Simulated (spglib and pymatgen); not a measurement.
## Gd₃AlCdS₇ in P6₃

Space group P6₃ (No. 173); a = 9.8477 Å, b = 9.8477 Å, c = 6.2525 Å, α = 90.00°, β = 90.00°, γ = 120.00°

| atom | site | symmetry | x | y | z |
|---|---|---|---|---|---|
| Gd | 6c | 1 | 0.3808 | 0.2337 | 0.2198 |
| Al | 2b | 3.. | 0.3333 | 0.6667 | 0.1427 |
| Cd | 2a | 3.. | 0.0000 | 0.0000 | 0.0234 |
| S | 6c | 1 | 0.1080 | 0.2582 | 0.2965 |
| S | 6c | 1 | 0.5201 | 0.0967 | 0.4868 |
| S | 2b | 3.. | 0.6667 | 0.3333 | 0.0066 |

**Question.** Can this crystal be polar, piezoelectric or chiral, and how many independent tensor components has it?

**Answer.** 
| Item | Result |
|---|---|
| Point group | 6 |
| Centre of inversion | no |
| Chiral (Sohncke) group | yes |
| Spontaneous polarisation | allowed, components z |
| Dielectric tensor | 2 independent; non-zero ε11, ε22, ε33 |
| Piezoelectric tensor | 4 independent; non-zero d14, d15, d24, d25, d31, d32, d33 |
| Elastic tensor | 5 independent; non-zero C11, C12, C13, C22, C23, C33, C44, C55, C66 |

(Cartesian frame: a along x, b in the xy plane; Voigt indices.)

Structure: Materials Project mp-1192574, relaxed with DFT. By spglib and pymatgen, symprec 0.01 Å.
